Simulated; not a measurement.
System: Rb vacancy in Rb3CuO2 (P2_1/c) (charge state -1). Method: PBE, PAW (plane waves to 420 eV).

The input (the listed images of the starting path are left out):

Input for a build of the program from before 0.2:
```yaml
crystal:
  lattice:
    - [13.64911126, 0.0, -0.0182974]
    - [0.0, 9.82181082, 0.0]
    - [-3.57947206, 0.0, 8.89962646]
  atoms:
    - { symbol: Rb, position: [0.62777268, 0.97576048, 0.50136967] }
    - { symbol: Rb, position: [0.35198249, 0.02688493, 0.49981842] }
    - { symbol: Rb, position: [0.92693371, 0.01072419, 0.49385421] }
    - { symbol: Rb, position: [0.37641915, 0.46338843, 1.00223209] }
    - { symbol: Rb, position: [0.87324776, 0.46772785, 0.9917075] }
    - { symbol: Rb, position: [0.1250777, 0.52831095, 0.01074438] }
    - { symbol: Rb, position: [0.62038842, 0.54389463, 0.00117272] }
    - { symbol: Rb, position: [0.13119765, 0.52720581, 0.62961127] }
    - { symbol: Rb, position: [0.63213494, 0.53422852, 0.62126584] }
    - { symbol: Rb, position: [0.36856484, 0.48106351, 0.37705246] }
    - { symbol: Rb, position: [0.86902123, 0.47435254, 0.37501296] }
    - { symbol: Rb, position: [0.36263983, 0.03370645, 0.87160574] }
    - { symbol: Rb, position: [0.86686427, 0.03146962, 0.86852093] }
    - { symbol: Rb, position: [0.12327175, 0.95938281, 0.14312126] }
    - { symbol: Rb, position: [0.63348228, 0.9760833, 0.12613927] }
    - { symbol: Rb, position: [0.38240458, 0.79484369, 0.18559441] }
    - { symbol: Rb, position: [0.8802317, 0.79221132, 0.1811466] }
    - { symbol: Rb, position: [0.12110428, 0.20078309, 0.81940565] }
    - { symbol: Rb, position: [0.61679022, 0.21228864, 0.80690709] }
    - { symbol: Rb, position: [0.11819017, 0.28084452, 0.32606956] }
    - { symbol: Rb, position: [0.62394617, 0.29588667, 0.31278929] }
    - { symbol: Rb, position: [0.37315074, 0.70943419, 0.68631404] }
    - { symbol: Rb, position: [0.88133185, 0.7105594, 0.69207893] }
    - { symbol: Cu, position: [0.14694159, 0.81710162, 0.83933581] }
    - { symbol: Cu, position: [0.63864825, 0.8281899, 0.82098994] }
    - { symbol: Cu, position: [0.357769, 0.17707449, 0.18072967] }
    - { symbol: Cu, position: [0.84499997, 0.18689837, 0.16215416] }
    - { symbol: Cu, position: [0.36164087, 0.33714856, 0.6799038] }
    - { symbol: Cu, position: [0.85588561, 0.32222375, 0.67176657] }
    - { symbol: Cu, position: [0.14472241, 0.66619044, 0.3263058] }
    - { symbol: Cu, position: [0.65199337, 0.68481404, 0.32746865] }
    - { symbol: O, position: [0.26245844, 0.76917161, 0.36879876] }
    - { symbol: O, position: [0.76192003, 0.8039755, 0.38119797] }
    - { symbol: O, position: [0.24878904, 0.22766653, 0.64227533] }
    - { symbol: O, position: [0.7437908, 0.20884453, 0.62110601] }
    - { symbol: O, position: [0.24962522, 0.29796683, 0.13387901] }
    - { symbol: O, position: [0.74129949, 0.3142149, 0.11518158] }
    - { symbol: O, position: [0.25321151, 0.69241275, 0.88308476] }
    - { symbol: O, position: [0.7486308, 0.70871173, 0.8732355] }
    - { symbol: O, position: [0.47500843, 0.44823134, 0.71890545] }
    - { symbol: O, position: [0.96846802, 0.43690719, 0.7262752] }
    - { symbol: O, position: [0.02776837, 0.55841838, 0.27520089] }
    - { symbol: O, position: [0.53999966, 0.56901022, 0.27364606] }
    - { symbol: O, position: [0.03617626, 0.93072342, 0.80870931] }
    - { symbol: O, position: [0.52563968, 0.94161766, 0.77282503] }
    - { symbol: O, position: [0.47025908, 0.06500457, 0.21785637] }
    - { symbol: O, position: [0.9521609, 0.06712186, 0.20000536] }
  symmetry: { detect: false }
basis:
  ecutwfc: 420
  ecutrho_ratio: 4
  xc_grid: 2
kpoints:
  mp_grid: { grid: [1, 1, 1] }
hamiltonian:
  xc: pbe
  dispersion: none
  pseudopotentials: { kind: paw }
total_charge: -1
scf:
  occupations: { method: fermi_dirac, width: 0.01 }
  n_bands: 247
  lower_state_search: "off"
neb:
  images: 5
  f_tol: 0.05
  max_iterations: 50
  parallel_images: "off"
  order_check: false
  initial_path:
    images:
      # ...
  final_atoms:
    - { symbol: Rb, position: [0.57382267, 0.99519322, 0.50843958] }
    - { symbol: Rb, position: [0.14877389, -0.02096752, 0.50247537] }
    - { symbol: Rb, position: [0.8729837, 0.03015693, 0.50092412] }
    - { symbol: Rb, position: [0.37567868, 0.47760646, 0.99154941] }
    - { symbol: Rb, position: [0.88036796, 0.46202278, 1.00112107] }
    - { symbol: Rb, position: [0.12433723, 0.54252898, 0.0000617] }
    - { symbol: Rb, position: [0.62750862, 0.53818956, 0.01058629] }
    - { symbol: Rb, position: [0.13219154, 0.5248539, 0.62524133] }
    - { symbol: Rb, position: [0.63173515, 0.53156487, 0.62728083] }
    - { symbol: Rb, position: [0.36955873, 0.4787116, 0.37268252] }
    - { symbol: Rb, position: [0.86862144, 0.47168889, 0.38102795] }
    - { symbol: Rb, position: [0.37748463, 0.0465346, 0.85917253] }
    - { symbol: Rb, position: [0.8672741, 0.02983411, 0.87615452] }
    - { symbol: Rb, position: [0.13811655, 0.97221096, 0.13068805] }
    - { symbol: Rb, position: [0.63389211, 0.97444779, 0.13377286] }
    - { symbol: Rb, position: [0.3796521, 0.80513432, 0.18288814] }
    - { symbol: Rb, position: [0.88396616, 0.79362877, 0.1953867] }
    - { symbol: Rb, position: [0.1183518, 0.21107372, 0.81669938] }
    - { symbol: Rb, position: [0.62052468, 0.21370609, 0.82114719] }
    - { symbol: Rb, position: [0.12760564, 0.29648322, 0.31597975] }
    - { symbol: Rb, position: [0.61942453, 0.29535801, 0.31021486] }
    - { symbol: Rb, position: [0.38256621, 0.72507289, 0.67622423] }
    - { symbol: Rb, position: [0.87681021, 0.71003074, 0.6895045] }
    - { symbol: Cu, position: [0.14298738, 0.82884292, 0.82156412] }
    - { symbol: Cu, position: [0.65575641, 0.81901904, 0.84013963] }
    - { symbol: Cu, position: [0.35381479, 0.18881579, 0.16295798] }
    - { symbol: Cu, position: [0.86210813, 0.17772751, 0.18130385] }
    - { symbol: Cu, position: [0.35603397, 0.33972697, 0.67598799] }
    - { symbol: Cu, position: [0.84876301, 0.32110337, 0.67482514] }
    - { symbol: Cu, position: [0.13911551, 0.66876885, 0.32238999] }
    - { symbol: Cu, position: [0.64487077, 0.68369366, 0.33052722] }
    - { symbol: O, position: [0.25196734, 0.77825088, 0.36001846] }
    - { symbol: O, position: [0.75696558, 0.79707288, 0.38118778] }
    - { symbol: O, position: [0.23829794, 0.2367458, 0.63349503] }
    - { symbol: O, position: [0.73883635, 0.20194191, 0.62109582] }
    - { symbol: O, position: [0.24754487, 0.31350466, 0.11920903] }
    - { symbol: O, position: [0.75212558, 0.29720568, 0.12905829] }
    - { symbol: O, position: [0.25113116, 0.70795058, 0.86841478] }
    - { symbol: O, position: [0.75945689, 0.69170251, 0.88711221] }
    - { symbol: O, position: [0.47298801, 0.44749903, 0.7270929] }
    - { symbol: O, position: [0.96075672, 0.43690719, 0.72864773] }
    - { symbol: O, position: [0.02574795, 0.55768607, 0.28338834] }
    - { symbol: O, position: [0.53228836, 0.56901022, 0.27601859] }
    - { symbol: O, position: [0.0304973, 0.94091284, 0.78443742] }
    - { symbol: O, position: [0.54859548, 0.93879555, 0.80228843] }
    - { symbol: O, position: [0.46458012, 0.07519399, 0.19358448] }
    - { symbol: O, position: [0.9751167, 0.06429975, 0.22946876] }
output:
  forces: true
```

Output (shortened: later set-up and iteration lines, positions, band rows cut):

```
WARN dft: RAYON_NUM_THREADS=4 ignored (pool sized by the plan → 4); use --threads N
Pseudopotentials: kind: paw
Pseudopotential: Rb, paw, valence charge 9
Pseudopotential: Cu, paw, valence charge 19
Pseudopotential: O, paw, valence charge 6
Functional definition: PBE
NEB image 0
Crystal: 47 atoms, lattice volume = 1192.432 Å³
Basis set: ecut = 420 eV, 23295 PW (Γ), exchange–correlation on 192×144×144 points (8 copies of the dense FFT grid, shifted against one another)
Bands: 247, of which v1, the nominal top of the filled ones, is band 228 counted from 1 (227 counted from 0)
Symmetry: 1 space group operations
k-points: 1
Initial density: superposition of atomic densities (neutral atoms scaled as one to the charged cell's electrons …
Initial wavefunctions: pseudopotential atomic-orbital guess
Eigensolver: davidson (1 slots, one band per worker (no LLC map))
Functional: x = pbe(κ = 0.804, μ = 0.2195149727645171), c = pbe(β = 0.06672455060314922)
SCF iter   1: F=—  HF=-137231.720612 eV  |F-HF|=—  |Δ(HF+E_count)|=         —  Δρ=1.82e-2  dr2=3.01e0  ethr=1.77e-3  ⟨swp⟩=6.0  Hψ=1049  notcnv=0  defer=6
all-band conjugate gradients solve this SCF's bands
preconditioner: auto → Resta (q_TF=auto, 2.324 Å⁻¹)
SCF iter   2: F=—  HF=-137231.971537 eV  |F-HF|=—  |Δ(HF+E_count)|=   2.51e-1  Δρ=2.13e-2  dr2=3.16e0  ethr=6.59e-4  ⟨swp⟩=3.0  Hψ=546  notcnv=0  defer=12
SCF iter   3: F=—  HF=-137231.291442 eV  |F-HF|=—  |Δ(HF+E_count)|=   6.80e-1  Δρ=4.57e-3  dr2=1.30e-1  ethr=6.59e-4  ⟨swp⟩=4.0  Hψ=332  notcnv=0  defer=12
SCF iter   4: F=—  HF=-137231.267725 eV  |F-HF|=—  |Δ(HF+E_count)|=   2.37e-2  Δρ=8.70e-4  dr2=8.48e-3  ethr=2.84e-5  ⟨swp⟩=3.0  Hψ=539  notcnv=0  defer=13
SCF iter   5: F=—  HF=-137231.275389 eV  |F-HF|=—  |Δ(HF+E_count)|=   7.66e-3  Δρ=1.17e-3  dr2=1.01e-2  ethr=1.86e-6  ⟨swp⟩=2.0  Hψ=461  notcnv=0  defer=13
SCF iter   6: F=—  HF=-137231.276199 eV  |F-HF|=—  |Δ(HF+E_count)|=   8.10e-4  Δρ=8.73e-4  dr2=5.99e-3  ethr=1.86e-6  ⟨swp⟩=3.0  Hψ=468  notcnv=0  defer=13
SCF iter   7: F=—  HF=-137231.275079 eV  |F-HF|=—  |Δ(HF+E_count)|=   1.12e-3  Δρ=2.09e-4  dr2=4.34e-4  ethr=1.31e-6  ⟨swp⟩=2.0  Hψ=461  notcnv=0  defer=13
SCF iter   8: F=—  HF=-137231.275376 eV  |F-HF|=—  |Δ(HF+E_count)|=   2.97e-4  Δρ=1.14e-4  dr2=1.39e-4  ethr=9.51e-8  ⟨swp⟩=2.0  Hψ=453  notcnv=0  defer=13
SCF iter   9: F=—  HF=-137231.275405 eV  |F-HF|=—  |Δ(HF+E_count)|=   2.88e-5  Δρ=1.02e-4  dr2=1.12e-4  ethr=3.05e-8  ⟨swp⟩=2.0  Hψ=403  notcnv=0  defer=13
SCF iter  10: F=—  HF=-137231.275435 eV  |F-HF|=—  |Δ(HF+E_count)|=   2.94e-5  Δρ=2.58e-5  dr2=5.81e-6  ethr=2.46e-8  ⟨swp⟩=2.0  Hψ=403  notcnv=0  defer=13
SCF iter  11: F=—  HF=-137231.275826 eV  |F-HF|=—  |Δ(HF+E_count)|=   3.92e-4  Δρ=3.30e-5  dr2=8.81e-6  ethr=1.27e-9  ⟨swp⟩=2.0  Hψ=475  notcnv=0  defer=13
SCF iter  12: F=—  HF=-137231.275825 eV  |F-HF|=—  |Δ(HF+E_count)|=   9.08e-7  Δρ=8.24e-6  dr2=7.47e-7  ethr=1.27e-9  ⟨swp⟩=2.0  Hψ=460  notcnv=0  defer=13
SCF iter  13: F=—  HF=-137231.275826 eV  |F-HF|=—  |Δ(HF+E_count)|=   1.01e-6  Δρ=7.40e-6  dr2=5.61e-7  ethr=1.64e-10  ⟨swp⟩=2.0  Hψ=407  notcnv=0  defer=13
SCF iter  14: F=-137231.275826 eV  HF=-137231.275826 eV  |F-HF|=5.64e-8  |Δ(HF+E_count)|=   8.46e-8  Δρ=2.51e-6  dr2=9.44e-8  ethr=2.19e-11  ⟨swp⟩=2.0  Hψ=885  notcnv=0
SCF 1 converged in 14 iterations: F = -137231.275826 eV  dr2 = 9.44e-8
NSCF: frozen V_eff on 1 k-points
the band table was solved once a step of the walk had ended and its energy, with any forces and stress, was formed, with the checks that follow a solve (692 …
SCF 2 converged in 14 iterations: F = -137231.275826 eV  dr2 = 9.64e-8
NSCF: frozen V_eff on 1 k-points
the band table was solved once a step of the walk had ended and its energy, with any forces and stress, was formed, with the checks that follow a solve (691 …
NEB end point (image 0): max|allowed force component| = 9.098e-3 eV/Å (the criterion of neb.relax_end_points is 1.000e-2)
NEB end point (image 6): max|allowed force component| = 9.099e-3 eV/Å (the criterion of neb.relax_end_points is 1.000e-2)
SCF 3 converged in 16 iterations: F = -137231.200003 eV  dr2 = 7.07e-9
SCF 4 converged in 16 iterations: F = -137231.055384 eV  dr2 = 1.04e-8
SCF 5 converged in 14 iterations: F = -137230.980615 eV  dr2 = 9.80e-8
SCF 6 converged in 16 iterations: F = -137231.083652 eV  dr2 = 1.13e-8
SCF 7 converged in 16 iterations: F = -137231.209606 eV  dr2 = 7.28e-9
NEB iter   1: max|band force component| = 2.633e-1 eV/Å  barrier→ = 0.2952 eV  barrier← = 0.2952 eV  CI = image 3  Δτ_max = 0.1230 Å  (106 SCF iters)
density extrapolation: transplant  |δρ|_rms = 3.949e-2 e/Å³  SAD shift = 1.696e-1 e/Å³
SCF 8 converged in 13 iterations: F = -137231.205485 eV  dr2 = 7.81e-8
density extrapolation: transplant  |δρ|_rms = 3.947e-2 e/Å³  SAD shift = 2.026e-1 e/Å³
SCF 9 converged in 14 iterations: F = -137231.075561 eV  dr2 = 1.73e-8
density extrapolation: transplant  |δρ|_rms = 3.947e-2 e/Å³  SAD shift = 2.412e-1 e/Å³
SCF 10 converged in 14 iterations: F = -137230.998746 eV  dr2 = 2.99e-8
density extrapolation: transplant  |δρ|_rms = 3.948e-2 e/Å³  SAD shift = 1.938e-1 e/Å³
SCF 11 converged in 14 iterations: F = -137231.082142 eV  dr2 = 1.93e-8
density extrapolation: transplant  |δρ|_rms = 3.949e-2 e/Å³  SAD shift = 1.327e-1 e/Å³
SCF 12 converged in 13 iterations: F = -137231.210559 eV  dr2 = 5.49e-8
NEB iter   2: max|band force component| = 1.167e-1 eV/Å  barrier→ = 0.2771 eV  barrier← = 0.2771 eV  CI = image 3  Δτ_max = 0.0639 Å  (68 SCF iters)
density extrapolation: transplant  |δρ|_rms = 3.950e-2 e/Å³  SAD shift = 5.023e-2 e/Å³
SCF 13 converged in 11 iterations: F = -137231.217954 eV  dr2 = 8.97e-8
density extrapolation: transplant  |δρ|_rms = 3.949e-2 e/Å³  SAD shift = 5.551e-2 e/Å³
SCF 14 converged in 11 iterations: F = -137231.095207 eV  dr2 = 8.69e-8
density extrapolation: transplant  |δρ|_rms = 3.948e-2 e/Å³  SAD shift = 7.718e-2 e/Å³
SCF 15 converged in 12 iterations: F = -137231.030050 eV  dr2 = 9.72e-8
density extrapolation: transplant  |δρ|_rms = 3.949e-2 e/Å³  SAD shift = 4.831e-2 e/Å³
SCF 16 converged in 13 iterations: F = -137231.097254 eV  dr2 = 1.56e-8
density extrapolation: transplant  |δρ|_rms = 3.950e-2 e/Å³  SAD shift = 3.743e-2 e/Å³
SCF 17 converged in 10 iterations: F = -137231.219177 eV  dr2 = 6.72e-8
the result that the run told at F = -137231.03004952 eV no longer stands …
NEB iter   3: max|band force component| = 4.921e-2 eV/Å  barrier→ = 0.2458 eV  barrier← = 0.2458 eV  CI = image 3  Δτ_max = 0.0191 Å  (57 SCF iters)
density extrapolation: transplant  |δρ|_rms = 3.947e-2 e/Å³  SAD shift = 3.135e-2 e/Å³
SCF 18 converged in 10 iterations: F = -137231.033446 eV  dr2 = 3.94e-8
NEB iter   4: max|band force component| = 5.206e-2 eV/Å  barrier→ = 0.2424 eV  barrier← = 0.2424 eV  CI = image 3  Δτ_max = 0.0225 Å  (10 SCF iters)
density extrapolation: transplant  |δρ|_rms = 3.949e-2 e/Å³  SAD shift = 1.564e-2 e/Å³
SCF 19 converged in 10 iterations: F = -137231.219348 eV  dr2 = 3.04e-8
density extrapolation: transplant  |δρ|_rms = 3.948e-2 e/Å³  SAD shift = 2.444e-2 e/Å³
SCF 20 converged in 10 iterations: F = -137231.097561 eV  dr2 = 4.31e-8
density extrapolation: transplant  |δρ|_rms = 3.948e-2 e/Å³  SAD shift = 2.515e-2 e/Å³
SCF 21 converged in 9 iterations: F = -137231.035258 eV  dr2 = 7.35e-8
density extrapolation: transplant  |δρ|_rms = 3.948e-2 e/Å³  SAD shift = 2.578e-2 e/Å³
SCF 22 converged in 10 iterations: F = -137231.099862 eV  dr2 = 2.36e-8
density extrapolation: transplant  |δρ|_rms = 3.949e-2 e/Å³  SAD shift = 1.629e-2 e/Å³
SCF 23 converged in 10 iterations: F = -137231.220644 eV  dr2 = 1.36e-8
NSCF: frozen V_eff on 1 k-points
the band table was solved once a step of the walk had ended and its energy, with any forces and stress, was formed, with the checks that follow a solve (544 …
NSCF: frozen V_eff on 1 k-points
the band table was solved once a step of the walk had ended and its energy, with any forces and stress, was formed, with the checks that follow a solve (542 …
NSCF: frozen V_eff on 1 k-points
the band table was solved once a step of the walk had ended and its energy, with any forces and stress, was formed, with the checks that follow a solve (543 …
NSCF: frozen V_eff on 1 k-points
the band table was solved once a step of the walk had ended and its energy, with any forces and stress, was formed, with the checks that follow a solve (543 …
NSCF: frozen V_eff on 1 k-points
the band table was solved once a step of the walk had ended and its energy, with any forces and stress, was formed, with the checks that follow a solve (797 …
NEB iter   5: max|band force component| = 2.617e-2 eV/Å  barrier→ = 0.2406 eV  barrier← = 0.2406 eV  CI = image 3  Δτ_max = 0.0000 Å  (49 SCF iters)
SCF converged after 9 iterations
Free energy (F): -137231.035258 eV
Harris-Foulkes:  -137231.035258 eV  (|F-HF|=1.02e-7)
Internal energy: -137231.035258 eV  (E = F + TS)
E sigma→0 (E₀):  -137231.035258 eV
Fermi energy:    6.434076 eV
--- Per-component energies (eV) ---
  E_band       = -6110.977942
  E_kinetic    = 9624.964487
  E_local      = -73004.852302  (includes V_loc(G=0)·N_el)
  E_nonlocal   = 7862.083365
  E_hartree    = 30002.384750
  E_xc         = -4919.628360
  E_vxc        = -5603.678793  (∫ρ·V_xc dr)
  E_paw        = -76020.929211  (= ΣΔE_a)
  E_vpaw       = -4994.316093  (= ΣTr[D̂ρ^β])
  E_aug_tail   = 0.039683  (compensation charges beyond the density's cutoff)
  E_ewald      = -30775.097670
  E_smearing   = -0.000000  (= −TS)
  E_closure    = -0.000000  (closes the sum)
  E_deformation_potential = -12.414555  (in the stress; not in F)
  Σ components = -137231.035258   (vs F -137231.035258, Δ=0.00e0)
  [band-id]    e_kinetic+e_local+e_nonlocal+2·e_hartree+e_vxc+e_vpaw+e_augmentation_tail = -6110.990154   (vs E_band -6110.977942, Δ=-1.22e-2)
--- Forces (eV/Å), atoms counted from 1 ---
  atom   1  Rb     0.00488407    -0.00167597     0.00228216
  atom   2  Rb    -0.00256227    -0.00218770    -0.00217517
  atom   3  Rb    -0.00620863     0.00386502     0.00128744
  atom   4  Rb    -0.00497816    -0.00273693     0.00176279
  atom   5  Rb    -0.00116971     0.00208837    -0.00287455
  atom   6  Rb     0.00710363     0.00288130     0.00052547
  atom   7  Rb     0.00180011    -0.00044272     0.00105621
  atom   8  Rb     0.00372741    -0.00044381     0.00131833
  atom   9  Rb    -0.00522284     0.00359105     0.00575007
  atom  10  Rb    -0.00280028     0.00233332     0.00152495
  atom  11  Rb     0.00271673    -0.00195414    -0.00619725
  atom  12  Rb     0.00007962     0.00420837     0.00105959
  atom  13  Rb     0.00061573    -0.00366851     0.00613602
  atom  14  Rb     0.00187885    -0.00376316    -0.00120794
  atom  15  Rb    -0.00198819     0.00343595    -0.00751629
  atom  16  Rb    -0.00038284     0.00238048    -0.00397916
  atom  17  Rb    -0.00001358     0.00287881     0.00799823
  atom  18  Rb    -0.00171984    -0.00616592     0.00423188
  atom  19  Rb    -0.00095936    -0.00324470    -0.01127557
  atom  20  Rb    -0.00284531     0.00104397     0.00245288
  atom  21  Rb    -0.00072048    -0.00095216     0.00022603
  atom  22  Rb     0.00187367    -0.00121757    -0.00481267
  atom  23  Rb     0.00303701     0.00023024     0.00097944
  atom  24  Cu    -0.00322329    -0.00110436     0.00051993
  atom  25  Cu    -0.00754787     0.00793792    -0.00176674
  atom  26  Cu     0.00251530     0.00375963    -0.00287963
  atom  27  Cu     0.01151213    -0.00868624     0.00330430
  atom  28  Cu     0.00440444     0.00223643    -0.00058941
  atom  29  Cu    -0.00389790     0.00137076     0.00255331
  atom  30  Cu     0.00364956    -0.00027084    -0.00081971
  atom  31  Cu     0.00545962     0.00258926     0.00143659
  atom  32  O     -0.00035000     0.00152753     0.00286530
  atom  33  O     -0.00905612    -0.00063592     0.00204101
  atom  34  O     -0.00181871     0.00107716    -0.00276178
  atom  35  O      0.01091103    -0.00570139    -0.00537009
  atom  36  O      0.00159135    -0.00069696    -0.00140432
  atom  37  O     -0.00428233     0.00280544    -0.00019168
  atom  38  O     -0.00214876    -0.00105168     0.00144064
  atom  39  O      0.00174676    -0.00116399    -0.00156289
  atom  40  O      0.00273189     0.00091700    -0.00101590
  atom  41  O     -0.00504505    -0.00479735     0.00131148
  atom  42  O     -0.00291996    -0.00324466     0.00188383
  atom  43  O      0.00049562     0.00317305    -0.00005659
  atom  44  O      0.00196740     0.00385425    -0.00164237
  atom  45  O      0.00043940    -0.00850769     0.01280210
  atom  46  O     -0.00053879    -0.00295862     0.00107945
  atom  47  O     -0.00273373     0.00707463    -0.00971626
  max |Σ_I F_I| component: 1.35e-5 eV/Å
--- Band table (eV) ---
  band table: 247 of 247 bands, residual norms ≤ 1.0e-3 eV
--- NEB band (7 images, 5 band iterations, 290 SCF iterations) ---
  forward barrier  = 0.240568 eV
  backward barrier = 0.240568 eV
  lagrangian_above_aufbau_ev (what the smearing adds, to first order; not taken off the barriers): saddle image -0.000000 eV, end points -0.000000 and -0.000000 eV
  climbing image's point = of an order that was not read
  energies are F+E_penalty+E_count in eV, relative to image 0
  image     s (Å)  Δ vs image 0  max|band force component| (eV/Å)
      0    0.0000      0.000000                                 —
      1    0.5773      0.056478                          1.558e-2
      2    1.1547      0.178265                          2.103e-2
  *   3    1.7321      0.240568                          1.215e-2
      4    2.3055      0.175964                          2.617e-2
      5    2.8789      0.055183                          1.578e-2
      6    3.4523      0.000000                                 —
  climbing-image geometry (image 3):
  cell:  # Å, volume = 1192.4316 Å³
    - [13.64911126, 0.0, -0.0182974]
    - [0.0, 9.82181082, 0.0]
    - [-3.57947206, 0.0, 8.89962646]
```
